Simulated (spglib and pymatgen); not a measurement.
Nb2AlC structure problem

An unreduced description of a crystal follows.

```xyz
8
Lattice="1.5613 -2.7042 0.0000 3.1226 0.0000 13.9381 -3.1226 0.0000 0.0000" Properties=species:S:1:pos:R:3 pbc="T T T"
Al    -0.2194    -0.7052    10.4399
Al    -0.2194    -2.5080     3.4709
C      1.3419    -1.6066    13.9244
C      1.3419    -1.6066     6.9554
Nb     2.9032    -2.5080     8.2063
Nb    -0.2194    -0.7052     5.7044
Nb    -0.2194    -0.7052     1.2373
Nb     2.9032    -2.5080    12.6735
```

Problem. Find the space group, the conventional cell and the occupied Wyckoff positions.

Solution. Hexagonal, point group 6/mmm, Pearson symbol hP8; the primitive cell holds 8 atoms. Sites, in one of the equivalent choices of origin:

Space group P6₃/mmc (No. 194); a = b = 3.123 Å, c = 13.938 Å, α = β = 90.00°, γ = 120.00°

```tsv
atom	site	symmetry	x	y	z
Al	2d	-6m2	0.6667	0.3333	0.2500
Nb	4f	3m.	0.3333	0.6667	0.0897
C	2a	-3m.	0.0000	0.0000	0.0000
```

Coordinates from mp-996162 of the Materials Project (computed, not measured). Analysis: spglib and pymatgen, 0.01 Å.
